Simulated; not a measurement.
**How fast states decay through RbTeIO2**

A new crystal, RbTeIO2: structure, gap and complex bands. It is built by putting Te for part of the O in the RbIO3 structure of space group R3m, with the volume rescaled by atomic radii. The parent structure comes from the Materials Project.

Main program and level: unnamed code; PBE DFT, plane waves, PAW files, in the first sound run; inputs show where later runs differ.

The structure was built from a prototype and need not be the compound's stable phase.

## (1) Set-up

Symmetry: Cm, No. 8, monoclinic system. Conventional cell: a = 6.815 Å, b = 6.781 Å, c = 4.807 Å, α = 90.00°, β = 90.40°, γ = 90.00°. Nearest to Rb lie 8 O at 3.29 to 3.58 Å and 4 Te at 3.29 to 3.58 Å. Nearest to I lie 4 O at 1.93 to 2.90 Å and 2 Te at 1.93 to 2.90 Å. Nearest to O lie 2 I at 1.93 to 2.90 Å and 4 Rb at 3.29 to 3.58 Å. Nearest to Te lie 2 I at 1.93 to 2.90 Å and 4 Rb at 3.29 to 3.58 Å. It derives from RbIO3. Te for part of the O in the RbIO3 structure of space group R3m. Farther neighbours and most contacts between anions are not listed.

## (2) Cell and atoms at rest

The substituted atoms don't fit the parent's cell, so cell and atoms relax together. A small smearing keeps the run stable in case the gap closes on the way.

input.yaml reads:

```yaml
crystal:
  lattice:
    - [3.3904478703, 1.9574759906, 2.7888600044]
    - [-3.3904478703, 1.9574759906, 2.7888600044]
    - [0.0, -3.9149519811, 2.7888600044]
  atoms:
    - { symbol: Rb, position: [0.51564295, 0.51564295, 0.51564295] }
    - { symbol: I, position: [0.0010502, 0.0010502, 0.0010502] }
    - { symbol: O, position: [0.03653259, 0.60194167, 0.03653259] }
    - { symbol: O, position: [0.03653259, 0.03653259, 0.60194167] }
    - { symbol: Te, position: [0.60194167, 0.03653259, 0.03653259] }
kpoints:
  mp_grid: { grid: [4, 4, 4] }
scf:
  occupations: { method: gaussian, width: 0.03 }
hamiltonian:
  xc: pbe
output:
  forces: true
  stress: true
relax:
  f_tol: 0.02
  max_steps: 60
  cell: {}
```

Launch:

```console
$ dft run input.yaml --threads 2 --pin off --max-ram 4096MiB --backend cpu --events-out ev --progress --plain --runs-dir out
```

Numbers of over 12 decimals in the logs are rounded to 6 here.

What it wrote:

```text
Engine: dft, x86_64-unknown-linux-gnu
Pseudopotentials: kind: paw
Pseudopotential: Rb, paw, valence charge 9, recommended cutoff 420 eV (normal), Rb.paw
Pseudopotential: I, paw, valence charge 17, recommended cutoff 420 eV (normal), I.paw
Pseudopotential: O, paw, valence charge 6, recommended cutoff 420 eV (normal), O.paw
Pseudopotential: Te, paw, valence charge 16, recommended cutoff 420 eV (normal), Te.paw
Functional definition: PBE
  parameter kappa = 0.804
  parameter beta = 0.066725
  exchange = pbe_x(kappa = kappa, mu = beta*pi^2/3)
  correlation = pbe_c(beta = beta)
Crystal: 5 atoms, lattice volume = 111.053 Å³
Basis set: ecut = 420 eV, 2121 PW (Γ), exchange–correlation on 72×72×72 points (8 copies of the dense FFT grid, shifted against one another)
Bands: 33, of which v1, the nominal top of the filled ones, is band 27 counted from 1 (26 counted from 0)
Symmetry: 2 space group operations
Space group: Cm (ITA 8), of the structure as read, at distance tolerance 4.8e-5 Å
k-points: 24 of 64 (time reversal used)
Non-local potential: Rb, projectors of the file, l = 0: 3, l = 1: 2, l = 2: 2
Non-local potential: I, projectors of the file, l = 0: 2, l = 1: 2, l = 2: 2, l = 3: 2
Non-local potential: O, projectors of the file, l = 0: 2, l = 1: 2, l = 2: 1
Non-local potential: Te, projectors of the file, l = 0: 2, l = 1: 2, l = 2: 2, l = 3: 2
PAW form: soft (Blöchl's): semilocal exchange-correlation on the pseudo side does not see the compensation charge
PAW one-centre angular grid: Rb, 110 points (default); XC on 64 Gauss nodes
PAW one-centre angular grid: I, 590 points (default); XC on 64 Gauss nodes
PAW one-centre angular grid: O, 110 points (default); XC on 64 Gauss nodes
PAW one-centre angular grid: Te, 590 points (default); XC on 64 Gauss nodes
Initial density: superposition of atomic densities (neutral atoms: chi_scale 0, normalization atom), corrected by the library's trained network
Initial wavefunctions: pseudopotential atomic-orbital guess
Functional: x = pbe(κ = 0.804, μ = 0.219515), c = pbe(β = 0.066725)
SCF iter   1: F=—  HF=-18882.643943 eV  |F-HF|=—  |Δ(HF+E_count)|=         —  Δρ=9.66e-3  dr2=1.68e-1  ethr=1.77e-3  ⟨swp⟩=9.2  Hψ=4716  notcnv=0  defer=1
preconditioner: auto → Resta (q_TF=auto, 2.419 Å⁻¹)  ε∞=3.5  [insulator: Δε(μ)=1.324 eV  Ē_g=12.624 eV  σ=0.030 eV  W_gap=1.00  n_scr=26 (ndim 8)  ℏωp=19.9 eV  f_vac=0.061  D(μ)=0.00/eV (n_scr^D=0)  ε∞_Penn≈3.5]
SCF iter   2: F=—  HF=-18882.617952 eV  |F-HF|=—  |Δ(HF+E_count)|=   2.60e-2  Δρ=6.17e-3  dr2=2.94e-2  ethr=3.10e-4  ⟨swp⟩=3.0  Hψ=1335  notcnv=0  defer=37
SCF iter   3: F=—  HF=-18882.613190 eV  |F-HF|=—  |Δ(HF+E_count)|=   4.76e-3  Δρ=1.99e-3  dr2=7.41e-3  ethr=5.45e-5  ⟨swp⟩=3.0  Hψ=1109  notcnv=0  defer=37
SCF iter   4: F=—  HF=-18882.612158 eV  |F-HF|=—  |Δ(HF+E_count)|=   1.03e-3  Δρ=7.13e-4  dr2=1.11e-3  ethr=1.37e-5  ⟨swp⟩=2.6  Hψ=1172  notcnv=0  defer=37
SCF iter   5: F=—  HF=-18882.612044 eV  |F-HF|=—  |Δ(HF+E_count)|=   1.13e-4  Δρ=1.60e-4  dr2=6.59e-5  ethr=2.05e-6  ⟨swp⟩=2.1  Hψ=1102  notcnv=0  defer=37
SCF iter   6: F=—  HF=-18882.612070 eV  |F-HF|=—  |Δ(HF+E_count)|=   2.51e-5  Δρ=4.25e-5  dr2=4.39e-6  ethr=1.22e-7  ⟨swp⟩=2.0  Hψ=1300  notcnv=0  defer=37
SCF iter   7: F=—  HF=-18882.612073 eV  |F-HF|=—  |Δ(HF+E_count)|=   3.26e-6  Δρ=1.28e-5  dr2=2.68e-7  ethr=8.13e-9  ⟨swp⟩=2.2  Hψ=1273  notcnv=0  defer=37
SCF iter   8: F=-18882.612073 eV  HF=-18882.612073 eV  |F-HF|=2.08e-8  |Δ(HF+E_count)|=   4.44e-7  Δρ=4.37e-6  dr2=2.19e-8  ethr=1.85e-10  ⟨swp⟩=5.7  Hψ=3168  notcnv=0
SCF 1 converged in 8 iterations: F = -18882.612073 eV  dr2 = 2.19e-8
  greatest PAW one-centre occupation: 1.001 electrons in one spin orbital (limit 2), on the Te atom at site 4 (counted from 0), in its partial waves of l = 2
relax step   1: F+E_penalty+E_count = -18882.61207331 eV  Δ(F+E_penalty+E_count) = +0.000e0 eV  max|allowed force component| = 2.691e1 eV/Å  Δτ_max = 0.0000 Å  P = +40.293 GPa  Ω = 111.053 Å³  (8 SCF iters, dr2 threshold 1.00e-7 eV, accepted)
Crystal: 5 atoms, lattice volume = 113.633 Å³
Basis set: ecut = 420 eV, 2197 PW (Γ), exchange–correlation on 72×72×72 points (8 copies of the dense FFT grid, shifted against one another)
Initial density: handed on by an earlier stage of this run
Initial wavefunctions: those handed on with the density
iter 1 solved again at ethr=1.00e-3 eV; its pass at ethr=3.10e-3 eV (dr2=5.41e-1 eV) is discarded
SCF iter   1: F=—  HF=-18889.459026 eV  |F-HF|=—  |Δ(HF+E_count)|=         —  Δρ=1.84e-2  dr2=5.40e-1  ethr=1.00e-3  ⟨swp⟩=1.3  Hψ=5286  notcnv=0
preconditioner: auto → Resta (q_TF=auto, 2.410 Å⁻¹)  ε∞=3.6  [insulator: Δε(μ)=0.268 eV  Ē_g=12.158 eV  σ=0.030 eV  W_gap=1.00  n_scr=26 (ndim 8)  ℏωp=19.7 eV  f_vac=0.063  D(μ)=0.00/eV (n_scr^D=0)  ε∞_Penn≈3.6]
SCF iter   2: F=—  HF=-18889.339316 eV  |F-HF|=—  |Δ(HF+E_count)|=   1.20e-1  Δρ=9.10e-3  dr2=9.52e-2  ethr=1.00e-3  ⟨swp⟩=3.0  Hψ=1645  notcnv=0  defer=2
SCF iter   3: F=—  HF=-18889.330461 eV  |F-HF|=—  |Δ(HF+E_count)|=   8.85e-3  Δρ=5.32e-3  dr2=3.54e-2  ethr=1.76e-4  ⟨swp⟩=3.1  Hψ=1497  notcnv=0  defer=24
SCF iter   4: F=—  HF=-18889.324825 eV  |F-HF|=—  |Δ(HF+E_count)|=   5.64e-3  Δρ=1.69e-3  dr2=2.72e-3  ethr=6.55e-5  ⟨swp⟩=3.0  Hψ=1251  notcnv=0  defer=34
SCF iter   5: F=—  HF=-18889.324872 eV  |F-HF|=—  |Δ(HF+E_count)|=   4.72e-5  Δρ=3.63e-4  dr2=2.29e-4  ethr=5.05e-6  ⟨swp⟩=2.2  Hψ=1149  notcnv=0  defer=34
SCF iter   6: F=—  HF=-18889.324958 eV  |F-HF|=—  |Δ(HF+E_count)|=   8.64e-5  Δρ=1.04e-4  dr2=1.88e-5  ethr=4.23e-7  ⟨swp⟩=2.2  Hψ=1266  notcnv=0  defer=34
SCF iter   7: F=—  HF=-18889.324972 eV  |F-HF|=—  |Δ(HF+E_count)|=   1.33e-5  Δρ=3.27e-5  dr2=1.55e-6  ethr=3.49e-8  ⟨swp⟩=3.0  Hψ=1408  notcnv=0  defer=34
SCF iter   8: F=-18889.324973 eV  HF=-18889.324973 eV  |F-HF|=1.55e-7  |Δ(HF+E_count)|=   1.12e-6  Δρ=9.78e-6  dr2=1.45e-7  ethr=9.26e-10  ⟨swp⟩=5.2  Hψ=3107  notcnv=0
SCF 2 converged in 8 iterations: F = -18889.324973 eV  dr2 = 1.45e-7
  greatest PAW one-centre occupation: 0.999 electrons in one spin orbital (limit 2), on the I atom at site 1 (counted from 0), in its partial waves of l = 2
relax step   2: F+E_penalty+E_count = -18889.32497292 eV  Δ(F+E_penalty+E_count) = -6.713e0 eV  max|allowed force component| = 2.524e0 eV/Å  Δτ_max = 0.1950 Å  P = +15.662 GPa  Ω = 113.633 Å³  energy of the carried Pulay correction = -3.813e-3 eV  (8 SCF iters, dr2 threshold 5.00e-7 eV, accepted)
Crystal: 5 atoms, lattice volume = 123.129 Å³
[...]
relax step  28: F+E_penalty+E_count = -18892.42585581 eV  Δ(F+E_penalty+E_count) = -5.331e-4 eV  max|allowed force component| = 4.228e-2 eV/Å  Δτ_max = 0.0454 Å  P = -0.055 GPa  Ω = 165.700 Å³  energy of the carried Pulay correction = -6.894e-3 eV  (7 SCF iters, dr2 threshold 5.00e-7 eV, accepted)
relax step  29: F+E_penalty+E_count = -18892.42833947 eV  Δ(F+E_penalty+E_count) = -2.484e-3 eV  max|allowed force component| = 3.210e-2 eV/Å  Δτ_max = 0.0552 Å  P = -0.046 GPa  Ω = 165.027 Å³  energy of the carried Pulay correction = -6.148e-3 eV  (7 SCF iters, dr2 threshold 1.12e-7 eV, accepted)
relax step  30: F+E_penalty+E_count = -18892.42894385 eV  Δ(F+E_penalty+E_count) = -6.044e-4 eV  max|allowed force component| = 2.114e-2 eV/Å  Δτ_max = 0.0088 Å  P = -0.002 GPa  Ω = 164.871 Å³  energy of the carried Pulay correction = -5.911e-3 eV  (7 SCF iters, dr2 threshold 6.44e-8 eV, accepted)
relax step  31: F+E_penalty+E_count = -18892.42910887 eV  Δ(F+E_penalty+E_count) = -1.650e-4 eV  max|allowed force component| = 1.041e-2 eV/Å  Δτ_max = 0.0052 Å  P = -0.019 GPa  Ω = 164.816 Å³  energy of the carried Pulay correction = -5.862e-3 eV  (6 SCF iters, dr2 threshold 2.79e-8 eV, accepted)
relax step  32: F+E_penalty+E_count = -18892.44083569 eV  Δ(F+E_penalty+E_count) = -1.173e-2 eV  max|allowed force component| = 8.975e-3 eV/Å  Δτ_max = 0.0000 Å  P = +0.041 GPa  Ω = 164.816 Å³  stress off target by 2.21e-1 GPa  SCF on the basis re-selected at this cell (its energy is not comparable with the rows above)  (8 SCF iters)
relax step  33: F+E_penalty+E_count = -18892.44208544 eV  Δ(F+E_penalty+E_count) = -1.250e-3 eV  max|allowed force component| = 1.812e-2 eV/Å  Δτ_max = 0.0196 Å  P = -0.007 GPa  Ω = 165.423 Å³  energy of the carried Pulay correction = -9.040e-4 eV  (7 SCF iters, dr2 threshold 1.23e-7 eV, accepted)
relax step  34: F+E_penalty+E_count = -18892.44187280 eV  Δ(F+E_penalty+E_count) = +2.126e-4 eV  max|allowed force component| = 2.504e-2 eV/Å  Δτ_max = 0.0168 Å  P = -0.013 GPa  Ω = 165.880 Å³  energy of the carried Pulay correction = -1.549e-3 eV  (8 SCF iters, dr2 threshold 7.09e-9 eV, accepted)
relax step  35: F+E_penalty+E_count = -18892.44132424 eV  Δ(F+E_penalty+E_count) = +5.486e-4 eV  max|allowed force component| = 8.086e-2 eV/Å  Δτ_max = 0.0205 Å  P = -0.043 GPa  Ω = 165.942 Å³  energy of the carried Pulay correction = -1.722e-3 eV  (7 SCF iters, dr2 threshold 3.92e-8 eV, rejected (line search))
relax step  36: F+E_penalty+E_count = -18892.44231210 eV  Δ(F+E_penalty+E_count) = -4.393e-4 eV  max|allowed force component| = 2.496e-3 eV/Å  Δτ_max = 0.0068 Å  P = -0.001 GPa  Ω = 165.641 Å³  energy of the carried Pulay correction = -1.328e-3 eV  (10 SCF iters, accepted)
relax step  37: F+E_penalty+E_count = -18892.44453171 eV  Δ(F+E_penalty+E_count) = -2.220e-3 eV  max|allowed force component| = 3.163e-3 eV/Å  Δτ_max = 0.0000 Å  P = +0.012 GPa  Ω = 165.641 Å³  stress off target by 5.78e-2 GPa  SCF on the basis re-selected at this cell (its energy is not comparable with the rows above)  (8 SCF iters)
relax step  38: F+E_penalty+E_count = -18892.44448931 eV  Δ(F+E_penalty+E_count) = +4.240e-5 eV  max|allowed force component| = 5.244e-3 eV/Å  Δτ_max = 0.0159 Å  P = -0.006 GPa  Ω = 165.875 Å³  energy of the carried Pulay correction = -3.796e-4 eV  (8 SCF iters, dr2 threshold 8.34e-9 eV, accepted)
iter 1 solved again at ethr=1.54e-6 eV; its pass at ethr=3.10e-3 eV (dr2=8.30e-4 eV) is discarded
SCF iter   1: F=—  HF=-18892.443466 eV  |F-HF|=—  |Δ(HF+E_count)|=         —  Δρ=1.13e-4  dr2=6.43e-7  ethr=1.54e-6  ⟨swp⟩=3.1  Hψ=6599  notcnv=0
eigensolver tolerance schedule: the retry pair's looser diagonalisation over-reported the residual by 1289.21 of it (diagonalisation noise at 1.77 of the residual, at the tolerance the schedule requests for it); recorded, not acted on — ethr = c·dr2/N_el stays at c = 1.0e-1
preconditioner: auto → Resta (q_TF=auto, 2.263 Å⁻¹)  ε∞=3.5  [insulator: Δε(μ)=1.759 eV  Ē_g=9.740 eV  σ=0.030 eV  W_gap=1.00  n_scr=32 (ndim 8)  ℏωp=15.3 eV  f_vac=0.200  D(μ)=0.00/eV (n_scr^D=0)  ε∞_Penn≈3.5]
SCF iter   2: F=—  HF=-18892.444536 eV  |F-HF|=—  |Δ(HF+E_count)|=   1.07e-3  Δρ=5.68e-5  dr2=1.65e-7  ethr=1.19e-9  ⟨swp⟩=4.0  Hψ=2123  notcnv=0
SCF iter   3: F=—  HF=-18892.444943 eV  |F-HF|=—  |Δ(HF+E_count)|=   4.07e-4  Δρ=1.02e-5  dr2=4.75e-8  ethr=3.06e-10  ⟨swp⟩=2.0  Hψ=1199  notcnv=0
SCF iter   4: F=—  HF=-18892.444954 eV  |F-HF|=—  |Δ(HF+E_count)|=   1.07e-5  Δρ=2.22e-6  dr2=5.57e-9  ethr=8.79e-11  ⟨swp⟩=2.0  Hψ=1152  notcnv=0
SCF iter   5: F=—  HF=-18892.444954 eV  |F-HF|=—  |Δ(HF+E_count)|=   1.82e-7  Δρ=5.88e-7  dr2=4.71e-10  ethr=1.03e-11  ⟨swp⟩=2.0  Hψ=1112  notcnv=0
SCF iter   6: F=—  HF=-18892.444954 eV  |F-HF|=—  |Δ(HF+E_count)|=   1.38e-8  Δρ=1.68e-7  dr2=9.04e-11  ethr=1.00e-12  ⟨swp⟩=2.0  Hψ=1190  notcnv=0
SCF iter   7: F=-18892.444954 eV  HF=-18892.444954 eV  |F-HF|=0.00e0  |Δ(HF+E_count)|=  4.37e-10  Δρ=5.43e-8  dr2=1.24e-11  ethr=1.00e-12  ⟨swp⟩=5.0  Hψ=3017  notcnv=0
SCF 39 converged in 7 iterations: F = -18892.444954 eV  dr2 = 1.24e-11
relax step  39: F+E_penalty+E_count = -18892.44495384 eV  Δ(F+E_penalty+E_count) = -4.645e-4 eV  max|allowed force component| = 5.233e-3 eV/Å  Δτ_max = 0.0000 Å  P = -0.003 GPa  Ω = 165.875 Å³  stress off target by 2.16e-2 GPa  SCF on the basis re-selected at this cell (its energy is not comparable with the rows above)  (7 SCF iters)
basis re-selected at this cell: Δ(F+E_penalty+E_count) = -4.645e-4 eV, ΔP = +0.002 GPa vs the last step (what re-selecting the basis moved, of the pressure what is left beyond the Pulay correction that the steps carried, after the strain that the cell walked since its last selection, with what the two solves' SCF thresholds leave and, on support functions, any second-order correction that the steps lacked; it is no m [...]
SCF converged after 7 iterations
Free energy (F): -18892.444954 eV
Harris-Foulkes:  -18892.444954 eV  (|F-HF|=0.00e0)
Internal energy: -18892.444954 eV  (E = F + TS)
E sigma→0 (E₀):  -18892.444954 eV
Fermi energy:    4.200325 eV
--- Per-component energies (eV) ---
  E_band       = -925.328549
  E_kinetic    = 909.755123
  E_local      = -6042.616404  (includes V_loc(G=0)·N_el)
  E_nonlocal   = -131.969214
  E_hartree    = 2898.838901
  E_xc         = -529.039835
  E_vxc        = -555.771433  (∫ρ·V_xc dr)
  E_paw        = -12411.235385  (= ΣΔE_a)
  E_vpaw       = -902.409251  (= ΣTr[D̂ρ^β])
  E_aug_tail   = 0.004680  (compensation charges beyond the density's cutoff)
  E_ewald      = -3586.182819
  E_smearing   = -0.000000  (= −TS)
  E_closure    = 0.000000  (closes the sum)
  Σ components = -18892.444954   (vs F -18892.444954, Δ=0.00e0)
--- Forces (eV/Å), atoms counted from 1 ---
  atom   1  Rb     0.00015970     0.00009220    -0.00098597
  atom   2  I     -0.00314865    -0.00181788    -0.00445340
  atom   3  O      0.00001185     0.00018067     0.00010274
  atom   4  O      0.00016239    -0.00008007     0.00010274
  atom   5  Te     0.00281447     0.00162493     0.00523276
  max |Σ_I F_I| component: 1.14e-6 eV/Å
--- Stress (GPa, compression-positive) ---
       -0.016796      -0.008402      -0.000115
       -0.008402      -0.007095      -0.000066
       -0.000115      -0.000066       0.014402
  P = ⅓ Tr σ = -0.0032 GPa (-0.032 kbar)
--- Relaxed structure (34 steps of the walk, 31 accepted, 5 SCFs on fresh bases) ---
  F+E_penalty+E_count = -18892.44495384 eV   max|allowed force component| = 5.233e-3 eV/Å   (the final SCF, on the basis selected at the relaxed cell)
  cell:  # Å, volume = 165.8751 Å³
    - [4.422246, 2.553185, 4.331388]
    - [-3.247065, 2.185934, 3.160477]
    - [0.269542, -3.905008, 3.160477]
  atoms:
    - { symbol: Rb, position: [0.346833, 0.503930, 0.503930] }
    - { symbol: I, position: [-0.00644015, 0.00771441, 0.00771441] }
    - { symbol: O, position: [0.120919, 0.665307, 0.066818] }
    - { symbol: O, position: [0.120919, 0.066818, 0.665307] }
    - { symbol: Te, position: [0.609469, -0.052069, -0.052069] }
```

The job ended after 3 min (2 threads of Intel Xeon Platinum 8375C at 2.90GHz (Ice Lake), shared host; peak memory 0.52 GiB).

Relaxation path (22 of 39):

```csv
step,energy less that of the first step (eV),largest force component (eV/Å),pressure (GPa),volume (Å³)
1,0.0000,26.9069,40.29,111.05
3,-8.0666,2.1609,8.50,123.13
5,-9.1262,0.4370,0.73,144.38
6,-9.1656,0.3545,-0.14,146.27
8,-9.2472,0.1186,0.15,143.13
10,-9.2850,0.1006,0.09,141.44
12,-9.2913,0.0124,0.03,142.05
14*,-9.5544,0.0114,2.08,142.18
15,-9.6596,0.1484,0.78,149.31
17,-9.7032,0.4137,-0.66,161.44
19,-9.7207,0.0616,-0.21,161.75
21,-9.7257,0.0433,0.10,160.58
23,-9.7255,0.0627,-0.06,160.69
25*,-9.7982,0.0109,0.33,160.54
26,-9.8088,0.1273,0.27,162.55
28,-9.8138,0.0423,-0.06,165.70
30,-9.8169,0.0211,0.00,164.87
32*,-9.8288,0.0090,0.04,164.82
34,-9.8298,0.0250,-0.01,165.88
35,-9.8293,0.0809,-0.04,165.94
37*,-9.8325,0.0032,0.01,165.64
39*,-9.8329,0.0052,0.00,165.88
```

Relaxation steps marked * repeat the geometry before them on a plane-wave basis chosen anew for their cell, so energy and pressure can jump there. Other such steps can lie between the rows shown. Relaxation steps 10, 23, 35 were tried and not accepted.

Forces are held to the 2 operations that the run works with; a distortion that breaks them can't arise in this run.

```csv
cell as run,before,after,change
a (Å),4.807,6.696,+39.3 %
b (Å),4.807,5.031,+4.7 %
c (Å),4.807,5.031,+4.7 %
α (°),89.72,88.69,-1.1 %
β (°),89.72,81.62,-9.0 %
γ (°),89.72,81.62,-9.0 %
volume (Å³/atom),22.21,33.18,+49.4 %
```

The atoms that moved most (Å, as changes of fractional coordinates times the final cell):

```csv
atom,dx,dy,dz,length
Rb1,-0.712,-0.411,-0.805,1.150
O3,0.176,0.236,0.661,0.724
O4,0.292,0.034,0.661,0.724
Te5,0.297,0.172,-0.527,0.629
I2,-0.053,-0.031,0.010,0.062
```

Numbers from this step:

```yaml
free_energy: -18892.4450 eV
fermi_energy: 4.200 eV
pressure: -0.003163 GPa
```

The largest force component on a free atom ends at 0.0052 eV/Å.

## (3) The bulk crystal and its band edges

The energy window and the wavevectors of the next steps follow from the band edges, so these are searched first, off the mesh as well.

input.yaml reads:

```yaml
crystal:
  lattice:
    - [4.4222461053, 2.5531849794, 4.3313877093]
    - [-3.2470648343, 2.1859338181, 3.1604771932]
    - [0.2695418003, -3.9050075432, 3.1604771932]
  atoms:
    - { symbol: Rb, position: [0.346833411, 0.503929522, 0.503929522] }
    - { symbol: I, position: [-0.0064401517, 0.0077144102, 0.0077144102] }
    - { symbol: O, position: [0.1209190007, 0.6653072122, 0.0668182956] }
    - { symbol: O, position: [0.1209190007, 0.0668182956, 0.6653072122] }
    - { symbol: Te, position: [0.6094687393, -0.0520694399, -0.0520694399] }
kpoints:
  mp_grid: { grid: [6, 6, 6] }
  band_path: { path: [VBM, CBM], npoints: 30 }
scf:
  occupations: { method: fixed }
hamiltonian:
  xc: pbe
output:
  eigenvalues: true
  write_potential: true
  write_density: true
  volumetric_format: npy
```

What it wrote:

```text
[...]
Crystal: 5 atoms, lattice volume = 165.875 Å³
Basis set: ecut = 420 eV, 3221 PW (Γ)
Bands: 33, of which v1, the nominal top of the filled ones, is band 27 counted from 1 (26 counted from 0)
Symmetry: 2 space group operations
[...]
k-points: 68 of 216 (time reversal used)
[...]
SCF iter   1: F=—  HF=-18892.448184 eV  |F-HF|=—  |Δ(HF+E_count)|=         —  Δρ=2.91e-3  dr2=1.42e-2  ethr=1.77e-3  ⟨swp⟩=6.0  Hψ=9703  notcnv=0  defer=271
[...]
SCF iter   8: F=-18892.445965 eV  HF=-18892.445965 eV  |F-HF|=3.16e-8  |Δ(HF+E_count)|=   9.19e-8  Δρ=3.18e-6  dr2=2.46e-8  ethr=1.85e-10  ⟨swp⟩=14.2  Hψ=11444  notcnv=0
SCF 1 converged in 8 iterations: F = -18892.445965 eV  dr2 = 2.46e-8
[...]
NSCF: frozen V_eff on 68 k-points
[...]
SCF converged after 8 iterations
Free energy (F): -18892.445965 eV
[...]
Internal energy: -18892.445965 eV  (E = F + TS)
E sigma→0 (E₀):  -18892.445965 eV
Fermi energy:    3.320268 eV
[...]
--- Band table (eV; the first three rows and the last of 68) ---
  k-point 0: bands = [... 23 lower, 1.5223, 2.1503, 3.1907, 3.2667, 5.5210, 6.1829, 6.3269, 7.4197, ... 2 higher]
  k-point 1: bands = [... 23 lower, 1.4859, 2.2007, 2.9774, 3.2499, 5.5423, 6.0887, 6.4293, 7.7957, ... 2 higher]
  k-point 2: bands = [... 23 lower, 1.4269, 2.2967, 2.5874, 3.2679, 5.6253, 6.0336, 6.4545, 8.5423, ... 2 higher]
  k-point 67: bands = [... 23 lower, 1.5099, 2.0102, 2.6836, 2.8079, 5.2833, 5.5485, 6.4308, 8.6251, ... 2 higher]
```

Run time: 61 s. Hardware: 2 threads; peak memory 0.61 GiB.

Numbers from this step:

- free energy: -18892.4460 eV
- Fermi energy: 3.320 eV
- gap on the k-mesh: 1.773 eV
- gap on path: 1.757 eV, by band count; negative where bands overlap
- direct gap on path: 1.863 eV
- edge places on path: 0, 1.074 1/A along the path

The electronic bands at the labelled points (eV, zero at the Fermi level (highest filled level under fixed occupations); v1 is the highest filled band, c1 the lowest empty one):

```
  point     v4     v3     v2     v1    c1    c2    c3    c4
    VBM  -1.84  -1.46  -0.29   0.00  1.86  2.71  3.17  4.99
halfway  -1.89  -1.10  -0.32  -0.17  2.25  2.69  3.21  4.64
    CBM  -1.94  -1.28  -0.53  -0.34  1.76  2.62  3.30  5.84
```

The searched edges give 1.76 eV, against 1.77 eV on the mesh.

[end of part 1 of 3]

[Logs are printed without paths, hosts, clocks, repeated set-up lines and the standing remarks that a program may print on its own settings, such as how far it seeks lower states.]

[Hosts, paths, dates, database ids (printed as entryN), source tags and the programs' standing remarks are cut or masked in the printed files.]

[New means built here by substitution; the compound itself may be known and measured.]
